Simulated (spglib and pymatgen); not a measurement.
Space group Pnma (No. 62); a = 9.441 Å, b = 3.139 Å, c = 9.504 Å, α = 90.00°, β = 90.00°, γ = 90.00°

```tsv
atom	site	symmetry	x	y	z
Mg	4c	.m.	0.1005	0.2500	0.3192
Mg	4c	.m.	0.1356	0.2500	0.9304
B	4c	.m.	0.1734	0.2500	0.6307
O	4c	.m.	0.2426	0.7500	0.2518
O	4c	.m.	0.0295	0.2500	0.6438
O	4c	.m.	0.2379	0.2500	0.4979
F	4c	.m.	0.0072	0.2500	0.1097
```

The cell is strained by +3 % along [010]; perpendicular directions and fractional coordinates are kept.

### Question
Give the symmetry of the changed crystal and its independent sites.

### Answer
Orthorhombic, point group mmm (order 8, from 8), Pearson symbol oP28. Sites in one of the equivalent settings:

Space group Pnma (No. 62); a = 9.4412 Å, b = 3.2330 Å, c = 9.5043 Å, α = β = γ = 90.00°

```csv
atom,site,symmetry,x,y,z
Mg,4c,.m.,0.1005,0.2500,0.3191
Mg,4c,.m.,0.1356,0.2500,0.9304
B,4c,.m.,0.1734,0.2500,0.6307
O,4c,.m.,0.2426,0.7500,0.2518
O,4c,.m.,0.0295,0.2500,0.6438
O,4c,.m.,0.2379,0.2500,0.4979
F,4c,.m.,0.0072,0.2500,0.1096
```

Structure: Materials Project mp-7995, relaxed with DFT. Analysis: spglib and pymatgen, 0.01 Å.
